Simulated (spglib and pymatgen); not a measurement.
A powder of NbSeS is trigonal.

Simulated powder pattern, Cu Kα, λ = 1.54184 Å (kinematic, ideal powder, no thermal factors, no anomalous dispersion; the 18 strongest lines at most, above 1 %, up to 2θ = 90°):

```json
[
 {"2θ (°)": "6.83", "I/Imax (%)": "20"},
 {"2θ (°)": "13.68", "I/Imax (%)": "100"},
 {"2θ (°)": "30.03", "I/Imax (%)": "7.1"},
 {"2θ (°)": "30.83", "I/Imax (%)": "48"},
 {"2θ (°)": "33.13", "I/Imax (%)": "75"},
 {"2θ (°)": "36.68", "I/Imax (%)": "33"},
 {"2θ (°)": "41.21", "I/Imax (%)": "86"},
 {"2θ (°)": "46.49", "I/Imax (%)": "16"},
 {"2θ (°)": "52.37", "I/Imax (%)": "19"},
 {"2θ (°)": "53.32", "I/Imax (%)": "39"},
 {"2θ (°)": "55.32", "I/Imax (%)": "15"},
 {"2θ (°)": "56.89", "I/Imax (%)": "8.8"},
 {"2θ (°)": "62.87", "I/Imax (%)": "5.9"},
 {"2θ (°)": "64.23", "I/Imax (%)": "11"},
 {"2θ (°)": "69.53", "I/Imax (%)": "18"},
 {"2θ (°)": "73.05", "I/Imax (%)": "7.1"},
 {"2θ (°)": "81.74", "I/Imax (%)": "19"},
 {"2θ (°)": "88.16", "I/Imax (%)": "9.4"}
]
```

**Question.** What lattice and cell parameters give these lines?

**Answer.** Centring P, a = 3.436 Å, b = 3.436 Å, c = 12.949 Å, α = 90.00°, β = 90.00°, γ = 120.00°. Lines: 6.83° (0001), 13.68° (0002), 30.03° (1 0 -1 0), 30.83° (0 1 -1 1)+(1 0 -1 1), 33.13° (0 1 -1 2)+(1 0 -1 2), 36.68° (1 0 -1 3)+(0 1 -1 3), 41.21° (0 1 -1 4)+(1 0 -1 4), 46.49° (1 0 -1 5)+(0 1 -1 5), 52.37° (1 0 -1 6)+(0 1 -1 6), 53.32° (1 1 -2 0), 55.32° (1 1 -2 2), 56.89° (0008), 62.87° (2 0 -2 1)+(0 2 -2 1), 64.23° (2 0 -2 2)+(0 2 -2 2), 69.53° (2 0 -2 4)+(0 2 -2 4), 73.05° (0 1 -1 9)+(1 0 -1 9), 81.74° (1 1 -2 8), 88.16° (1 2 -3 2)+(2 1 -3 2). The structure behind the pattern has space group P-3m1 (No. 164); the lines alone need not fix it.

Coordinates from mp-1220413 of the Materials Project (computed, not measured). (spglib and pymatgen; tolerance 0.01 Å.)
